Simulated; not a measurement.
A self-consistent single point of a (001) slab of Ru (cut from a parent of space group no. 194; 4 atoms in the cell) with the unnamed code.

Computed with PBE, PAW files (plane waves; the unnamed code).

```yaml
crystal:
  lattice:
    - [2.70783, 0.00000, 0.00000]
    - [-1.35391, 2.34505, 0.00000]
    - [0.00000, 0.00000, 20.40220]
  atoms:
    - { symbol: Ru, position: [0.31070, 0.64228, 0.44601] }
    - { symbol: Ru, position: [0.66200, 0.31381, 0.33900] }
    - { symbol: Ru, position: [0.37970, 0.67762, 0.65922] }
    - { symbol: Ru, position: [0.64761, 0.36629, 0.55576] }
```

Reference input (self-consistent single point, DFT, PBE, plane waves, PAW files): basis.ecutwfc = 30.9 Ry; kpoints.mp_grid.grid = 9 9 1; hamiltonian.xc = pbe; hamiltonian.pseudopotentials = {kind: paw} (an earlier, softer set of the program's PAW files); scf.occupations.method = cold; scf.occupations.width = 0.01 Ry. This run's input differs from it in these lines:

Input for the unnamed code:
```diff
@@ -12,3 +12,3 @@
 basis:
-  ecutwfc: 30.9 Ry
+  ecutwfc: 61.7 Ry
 kpoints:
```

The program printed (abridged):

```
SCF iter   1: F=—  HF=-23515.205064 eV  |F-HF|=—  |Δ(HF+E_count)|=         —  Δρ=7.61e-2  dr2=9.87e0  ethr=3.10e-3  ⟨swp⟩=7.9  Hψ=6980  notcnv=0
all-band conjugate gradients solve this SCF's bands
preconditioner: auto → LDOS
SCF iter   2: F=—  HF=-23515.017610 eV  |F-HF|=—  |Δ(HF+E_count)|=   1.87e-1  S|Δr|=    0.00e0  Δρ=7.64e-2  dr2=8.77e0  ethr=3.10e-3  ⟨swp⟩=3.9  Hψ=4505  notcnv=0  defer=45
   [... lines left out ...]
SCF iter   8: F=—  HF=-23512.633824 eV  |F-HF|=—  |Δ(HF+E_count)|=   7.53e-5  S|Δr|=    0.00e0  Δρ=3.54e-5  dr2=3.21e-6  ethr=1.99e-8  ⟨swp⟩=2.9  Hψ=3055  notcnv=0  defer=35
SCF iter   9: F=—  HF=-23512.633825 eV  |F-HF|=—  |Δ(HF+E_count)|=   1.57e-7  S|Δr|=    0.00e0  Δρ=1.12e-5  dr2=3.16e-7  ethr=5.02e-9  ⟨swp⟩=2.0  Hψ=2232  notcnv=0  defer=35
SCF iter  10: F=-23512.633825 eV  HF=-23512.633825 eV  |F-HF|=4.00e-8  |Δ(HF+E_count)|=   2.09e-9  S|Δr|=    0.00e0  Δρ=3.79e-6  dr2=5.55e-8  ethr=1.56e-10  ⟨swp⟩=12.8  Hψ=8133  notcnv=0
SCF 1 converged in 10 iterations: F = -23512.633825 eV  dr2 = 5.55e-8
Stability not checked (fill_not_monotonic)
Free energy (F): -23512.633825 eV
Internal energy: -23512.631979 eV  (E = F + TS)
E sigma→0 (E₀):  -23512.633209 eV
Entropy (-TS):   -0.001846 eV (-0.461 meV/atom)
Fermi energy:    6.913758 eV
--- Forces (eV/Å), atoms counted from 1 ---
  atom   1  Ru    -0.07818914     0.40658036    -0.17576080
  atom   2  Ru    -0.13178740    -0.04254774     0.99285838
  atom   3  Ru    -0.64617567     0.23879942    -0.19558066
  atom   4  Ru     0.85615218    -0.60283253    -0.62155045
--- Stress (GPa, compression-positive) ---
       -3.369512      -0.498242      -0.749532
       -0.498242      -4.238063      -0.269846
       -0.749532      -0.269846      -5.453917
  P = ⅓ Tr σ = -4.3538 GPa (-43.538 kbar)
  The stress holds the Pulay correction. Without it, at fixed plane waves, as pw.x and ABINIT print it: P = -4.3567 GPa
```

The run converged in 10 iterations. Against the reference run the free energy drops by 2.9 meV/atom and the largest force moves little (1.220 to 1.218 eV/Å).

The starting cell comes from a database of computed structures (which also holds hypothetical and non-ambient phases and stackings), without a prior relaxation at this level. The slab is cut from that crystal, and its faces are unrelaxed. Its atoms were displaced at random. Spin polarisation is off. Forces in this geometry exceed 1 eV/Å.

Cost on one core of a shared machine: roughly 70 s.
